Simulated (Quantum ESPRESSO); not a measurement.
**BP (F-43m): a worked LO-TO splitting**

Aim: work out the LO frequency and the static dielectric constant of BP (F-43m) from one linear-response run, then check them.

Program: Quantum ESPRESSO 7.5. Level of theory: DFT LDA, scalar-relativistic, plane waves, PseudoDojo norm-conserving pseudopotentials. Results are calculated unless marked as measured.

### 1. Set-up

It takes space group F-43m (No. 216, cubic). The conventional cell has a = 4.487 Å, b = 4.487 Å, c = 4.487 Å, α = 90.00°, β = 90.00°, γ = 90.00°. Nearest to B lie 4 P at 1.94 Å. Nearest to P lie 4 B at 1.94 Å. Farther neighbours are not listed.

Structure file:

```xyz
2
Lattice="-2.2436 0.0000 2.2436 0.0000 2.2436 2.2436 -2.2436 2.2436 0.0000" Properties=species:S:1:pos:R:3 pbc="T T T"
B     0.0000    0.0000    0.0000
P    -1.1218    1.1218    1.1218
```

This is the cell after its relaxation at this level of theory, not the database cell from which that began.

### 2. What the response run gave

A linear-response run on the relaxed cell, with the response to an electric field; only its zone-centre results are used. Cutoff 84 Ry, k mesh 12×12×12.

Output:

```text
[banners, grids, parts of the stress and lines that vanish by symmetry left out]
Program PHONON v.7.5
     Reading xml data from directory:

[...]
Exchange-correlation= PW
                           (   1   4   0   0   0   0   0)
[...]
kinetic-energy cut-off    =      84.0000  Ry
     charge density cut-off    =     336.0000  Ry
     convergence threshold     =      1.0E-18
[...]
Exchange-correlation= PW
                           (   1   4   0   0   0   0   0)
[...]
q = (   0.0000000   0.0000000   0.0000000 )
     25 Sym.Ops. (with q -> -q+G )
     G cutoff =  305.9710  (  15905 G-vectors)     FFT grid: ( 36, 36, 36)
     number of k points=    72
[...]
Mode symmetry, T_d (-43m)  point group:
[...]
Dielectric constant
[...]
End of electric fields calculation
          Dielectric constant in cartesian axis
          (       9.159297068      -0.000000000       0.000000000 )
          (      -0.000000000       9.159297068       0.000000000 )
          (      -0.000000000       0.000000000       9.159297068 )
          Effective charges (d Force / dE) in cartesian axis without acoustic sum rule applied (asr)
           atom    1  B     Mean Z*:       -0.64515
      Ex  (       -0.64515       -0.00000       -0.00000 )
      Ey  (       -0.00000       -0.64515        0.00000 )
      Ez  (       -0.00000        0.00000       -0.64515 )
           atom    2  P     Mean Z*:        0.64151
      Ex  (        0.64151       -0.00000       -0.00000 )
      Ey  (       -0.00000        0.64151        0.00000 )
      Ez  (       -0.00000        0.00000        0.64151 )
          Effective charges Sum: Mean:       -0.00364
[...]
Effective charges (d Force / dE) in cartesian axis with asr applied:
           atom    1  B     Mean Z*:       -0.64333
[...]
atom    2  P     Mean Z*:        0.64333
[...]
Representation #   1 modes #   1   2   3
[...]
End of self-consistent calculation
     Convergence has been achieved
     Representation #   2 modes #   4   5   6
[...]
End of self-consistent calculation
     Convergence has been achieved
[...]
Dielectric constant in cartesian axis
          (       9.159297068      -0.000000000       0.000000000 )
          (      -0.000000000       9.159297068       0.000000000 )
          (      -0.000000000       0.000000000       9.159297068 )
          Effective charges (d Force / dE) in cartesian axis without acoustic sum rule applied (asr)
           atom    1  B     Mean Z*:       -0.64515
      Ex  (       -0.64515       -0.00000       -0.00000 )
      Ey  (       -0.00000       -0.64515        0.00000 )
      Ez  (       -0.00000        0.00000       -0.64515 )
           atom    2  P     Mean Z*:        0.64151
      Ex  (        0.64151       -0.00000       -0.00000 )
      Ey  (       -0.00000        0.64151        0.00000 )
      Ez  (       -0.00000        0.00000        0.64151 )
          Effective charges Sum: Mean:       -0.00364
[...]
Effective charges (d Force / dE) in cartesian axis with asr applied:
           atom    1  B     Mean Z*:       -0.64333
[...]
atom    2  P     Mean Z*:        0.64333
[...]
q = (    0.000000000   0.000000000   0.000000000 )
[...]
freq (    1) =      -0.015878 [THz] =      -0.529625 [cm-1]
     freq (    2) =      -0.015878 [THz] =      -0.529625 [cm-1]
     freq (    3) =      -0.015878 [THz] =      -0.529625 [cm-1]
     freq (    4) =      24.617863 [THz] =     821.163523 [cm-1]
     freq (    5) =      24.617863 [THz] =     821.163523 [cm-1]
     freq (    6) =      24.617863 [THz] =     821.163523 [cm-1]
[...]
Mode symmetry, T_d (-43m)  point group:
     freq (   1-   3) =         -0.5  [cm-1]   --> T_2  G_15 P_4   I+R
     freq (   4-   6) =        821.2  [cm-1]   --> T_2  G_15 P_4   I+R

   JOB DONE.
```

```
                       quantity   value
             cell volume Ω (Å³)  22.586
                  mass of B (u)  10.810
                  mass of P (u)  30.974
      Born charge of B, raw (e)  -0.645
      Born charge of P, raw (e)   0.641
                             ε∞   9.159
ω(TO) after the sum rule (cm⁻¹)   821.2
```

### 3. The calculation

The charges must sum to zero over the cell; taking off their mean, -0.002 e, leaves Z* = -0.643 e on B. In the polar mode B moves against P, so the reduced mass is μ = 10.81 × 30.97 / 41.78 = 8.013 u.

A longitudinal wave builds up a field that adds to the restoring force: ω(LO)² = ω(TO)² + 4π Z*² / (μ Ω ε∞), in Hartree atomic units. With μ = 14607 electron masses and Ω = 152.42 bohr³ the second term is 2.5506e-07 Ha², or 12286 cm⁻² (1 Ha = 219474.6 cm⁻¹).

So ω(LO) = √(674304 + 12286) = 828.6 cm⁻¹, and by the Lyddane-Sachs-Teller relation ε₀ = ε∞ (ω(LO)/ω(TO))² = 9.33.

### 4. Check against the program

The analysis program adds the same non-analytic term to the full matrix, here for q along (1 0 0).

Output:

```text
[banner, memory and clock lines left out]
Program DYNMAT v.7.5

     Reading Dynamical Matrix from file g.dyn
     ...Force constants read
     ...epsilon and Z* read

     Polarizability (A^3 units)
     multiply by 0.268834 for Clausius-Mossotti correction
        14.665007   -0.000000   -0.000000
        -0.000000   14.665007    0.000000
         0.000000    0.000000   14.665007

     IR activities are in (D/A)^2/amu units

# mode   [cm-1]    [THz]      IR
    1     -0.00   -0.0000    0.0000
    2     -0.00   -0.0000    0.0000
    3      0.00    0.0000    0.0000
    4    821.16   24.6179    1.1916
    5    821.16   24.6179    1.1916
    6    828.61   24.8411    1.1916
```

ε₀ comes from the program's run without a direction of q.

```
    quantity  by hand  program
ω(LO) (cm⁻¹)    828.6    828.6
          ε₀     9.33     9.33
```

### 5. Results

```
TO mode                    : 821.2 cm⁻¹
LO mode                    : 828.6 cm⁻¹
static dielectric constant : 9.326
```

**Reading.** The LO mode of BP (F-43m) lies at 829 cm⁻¹, 7 cm⁻¹ above the TO mode; the formula meets the program within 0.1 cm⁻¹, as it must for a cubic crystal with one polar mode. ω(LO)² − ω(TO)² goes with Z*²/ε∞: an error of 5 % in ε∞ would move the LO mode by 0.4 cm⁻¹, and semilocal functionals tend to overestimate ε∞. These are harmonic values at zero temperature, at the volume of this functional, for the structure held cubic; stability elsewhere in the zone is no part of this calculation.

Wall times in the study that this comes from, which may hold more runs than are used here (LDA, BP, 2 atoms), on shared hosts:

| program | run | k-mesh | cutoff | hardware | runs | wall time |
| --- | --- | --- | --- | --- | --- | --- |
| Quantum ESPRESSO's pw.x | SCF | 6×6×6 | 84 Ry | 4 MPI ranks of Arm Neoverse V1 | 1 | 1.7 s |
| Quantum ESPRESSO's pw.x | cell relaxation | 10×10×10 | 101 Ry | 4 MPI ranks of Arm Neoverse V1 | 1 | 18 s |
| Quantum ESPRESSO's pw.x | SCF | 12×12×12 | 84 Ry | 4 MPI ranks of Arm Neoverse V1 | 5 | 5.5 to 6.3 s each |
| Quantum ESPRESSO's ph.x | phonons by linear response | 12×12×12 | 84 Ry | 4 MPI ranks of Arm Neoverse V1 | 5 | 65 to 72 s each |
| Quantum ESPRESSO's dynmat.x | zone-centre modes, IR and Raman | 12×12×12 | 84 Ry | 1 thread of Arm Neoverse V1 | 2 | 0.45 s each |

Each time is that of one step. Some steps read the files of earlier runs, which need not all be listed here.

[Host names and launcher messages were left out of these logs when they were recorded.]

[Logs are printed without paths, hosts, clocks, repeated set-up lines and the standing remarks that a program may print on its own settings, such as how far it seeks lower states.]

[Hosts, paths, dates, database ids (printed as entryN), source tags and the programs' standing remarks are cut or masked in the printed files.]
